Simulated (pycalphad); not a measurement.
# Effect of Ti content in W-Ti

All values are pycalphad results on the COST 507 light-alloy database (1999) (1 atm), not direct measurements. The data set is of 1999 and partly superseded. Phase fractions are per mole of atoms. Diffusion is slow at the low end, where real alloys seldom reach equilibrium.

One of these alloys has its liquidus at 3409 K, its solidus at 2630 K, and holds bcc 1.00 at 1350 K. Which?
(A) W-72.23Ti (wt.%)
(B) W-7.114Ti (wt.%)
(C) W-35.81Ti (wt.%)

B, W-7.114Ti (wt.%). The others: W-35.81Ti (wt.%), liquidus 2908, solidus 2237; W-72.23Ti (wt.%), liquidus 2303, solidus 2057
